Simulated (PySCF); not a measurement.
Gas-phase reaction: 2 AlCl2F + 3 AlH3 = 4 AlH2Cl + AlH + F2

Method: PySCF energies plus ideal-gas RRHO corrections (1 bar). † marks an energy on the PBE0/def2-TZVP geometry and frequencies; other levels use their own. CCSD(T) freezes the core. 6-31G* has spherical d functions here. All species are closed-shell singlets. B3LYP is the form with VWN-RPA correlation. AlH3, AlH2Cl: computed as isolated molecules; such fragments, hydroxides, amides, oligomers or adducts are transient or little studied in the gas. CCSD(T) isn't extrapolated to the basis-set limit; its ΔH°(298 K) is 940.4 kJ in def2-SVP and 966.8 kJ in def2-TZVPP. The harmonic model lacks anharmonicity and excited electronic states, which grow with temperature; levels with a mode under 35 cm⁻¹ are left out.

ΔH° and ΔS° at 298 K: B3LYP/6-31G* 925 kJ, 160 J/K; CCSD(T)/def2-TZVPP† 967 kJ, 159 J/K; PBE/def2-TZVP† 915 kJ, 159 J/K; PBE0/def2-QZVP† 962 kJ, 159 J/K.

### Question
With the heat capacities included, give log10 K (1 bar) at 500, 600, 1000, 1400, 2000 K from B3LYP/6-31G*, CCSD(T)/def2-TZVPP†, PBE/def2-TZVP†, PBE0/def2-QZVP†.

### Answer
| T (K) | B3LYP/6-31G* | CCSD(T)/def2-TZVPP† | PBE/def2-TZVP† | PBE0/def2-QZVP† |
|---|---|---|---|---|
| 500 | -88.3 | -92.7 | -87.3 | -92.2 |
| 600 | -72.2 | -75.9 | -71.4 | -75.5 |
| 1000 | -40.1 | -42.3 | -39.6 | -42.1 |
| 1400 | -26.3 | -27.9 | -26.0 | -27.8 |
| 2000 | -16.1 | -17.2 | -15.9 | -17.1 |
